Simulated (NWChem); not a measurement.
|  | SMILES | formula | geometry optimised at |
|---|---|---|---|
| A | [NH2][Sn][F] | SnNH2F, singlet | PBE-D3(BJ)/def2-SVP |
| B | [SiH3][Si][SiH3] | Si3H6, singlet | PBE0/def2-SVP |
| C | C=C(Cl)OC | C3H5ClO | B3LYP/6-31G* (spherical d) |
| D | C(C)#[N]->[CuH] | C2H4CuN | PBE0/def2-SVP |

### Question
Rank by dipole moment, lowest first, as NWChem gives it at PBE/def2-SVP; def2 core potentials past Kr. Flexible species stand in one conformer each, which need not be the lowest.

### Answer
B (0.08 D), C (1.58 D), A (2.75 D), D (7.96 D)
